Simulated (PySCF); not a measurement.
Mean polarisability (bohr³) of eight silicon and germanium compounds: PBE beside B3LYP, computed with PySCF for isolated molecules in the bases named; differences from unrounded values. The eight are the first of their class met in an unordered collection, after screening for sound electronic states; none was chosen by its value. Each molecule has one DFT geometry for both levels.

```
molecule                                                          basis  B3LYP
------------------------------------------------------------  ---------  -----
difluoromethyl(methyl)silane (C2H6F2Si), SMILES C[SiH2]C(F)F  def2-TZVP   52.6
CH8ClNSi3, SMILES N[Si@@]1(Cl)C[SiH2][SiH2]1                  def2-TZVP  114.5
Si(Br)(Me)(OH)2 (CH5BrO2Si), SMILES C[Si](O)(O)Br             def2-TZVP   61.8
C₂H₄F₂Si₂, SMILES C#C[Si@H](F)[SiH2]F                         def2-TZVP   72.1
Ge(F)3(NCO) (CF3GeNO), SMILES O=C=[N][Ge]([F])([F])[F]        def2-TZVP   43.1
C2H3ClO2Si, SMILES Cl[SiH]1OC=CO1                             def2-TZVP   59.2
C3H6OSi, SMILES O=C1CC[SiH2]1                                 def2-TZVP   65.4
CH₈FNSi₂, SMILES N[SiH2][SiH2]CF                              def2-TZVP   77.4
```

Q: Estimate the PBE values and say how PBE differs from B3LYP over the set. (An estimate is asked for; the answer gives what the named calculation found.)

A: 
```csv
molecule,PBE,difference
"difluoromethyl(methyl)silane (C2H6F2Si), SMILES C[SiH2]C(F)F",54.6,2.0
"CH8ClNSi3, SMILES N[Si@@]1(Cl)C[SiH2][SiH2]1",118.4,4.0
"Si(Br)(Me)(OH)2 (CH5BrO2Si), SMILES C[Si](O)(O)Br",64.1,2.3
"C₂H₄F₂Si₂, SMILES C#C[Si@H](F)[SiH2]F",75.0,3.0
"Ge(F)3(NCO) (CF3GeNO), SMILES O=C=[N][Ge]([F])([F])[F]",45.1,2.0
"C2H3ClO2Si, SMILES Cl[SiH]1OC=CO1",61.3,2.0
"C3H6OSi, SMILES O=C1CC[SiH2]1",67.8,2.4
"CH₈FNSi₂, SMILES N[SiH2][SiH2]CF",80.5,3.1
```
PBE lies below B3LYP in 0 and above it in 8 of the eight; the mean signed difference is 2.6 and the largest 4.0 bohr³.
